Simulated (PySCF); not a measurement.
Gas-phase reaction: SiH3F + O3 → SiF(OH)3

Method: PySCF energies plus ideal-gas RRHO corrections (1 bar). † marks an energy on the PBE0/def2-TZVP geometry and frequencies; other levels use their own. All species are closed-shell singlets. No R ln 2 is added for the mirror-image form of SiF(OH)3. SiF(OH)3: computed as isolated molecules; such fragments, hydroxides, amides, oligomers or adducts are transient or little studied in the gas. The harmonic model lacks anharmonicity and excited electronic states, which grow with temperature; levels with a mode under 35 cm⁻¹ are left out. Strong static correlation: O3. Internal rotation in SiF(OH)3 is treated as a harmonic vibration of one conformer, which makes the entropy rough. Warning, point group unlike the PBE0 one: SiF(OH)3 (PBE/def2-SVP).

ΔH° and ΔS° at 298 K: BLYP/def2-TZVP† -1058 kJ, -149 J/K; M06-2X/def2-TZVP† -1269 kJ, -149 J/K; PBE/def2-SVP -1011 kJ, -133 J/K; PBE/def2-TZVP† -1066 kJ, -149 J/K; ωB97M-V/def2-TZVP† -1210 kJ, -149 J/K.

Problem. With the heat capacities included, give log10 K (1 bar) at 1200, 1400, 1800, 2000, 2500 K from BLYP/def2-TZVP†, M06-2X/def2-TZVP†, PBE/def2-SVP, PBE/def2-TZVP†, ωB97M-V/def2-TZVP†.

Solution. 
```tsv
T (K)	BLYP/def2-TZVP†	M06-2X/def2-TZVP†	PBE/def2-SVP	PBE/def2-TZVP†	ωB97M-V/def2-TZVP†
1200	38.9	48.1	37.6	39.3	45.5
1400	32.5	40.3	31.4	32.7	38.1
1800	23.8	30.0	23.2	24.1	28.2
2000	20.8	26.3	20.3	21.0	24.8
2500	15.4	19.8	15.2	15.6	18.6
```
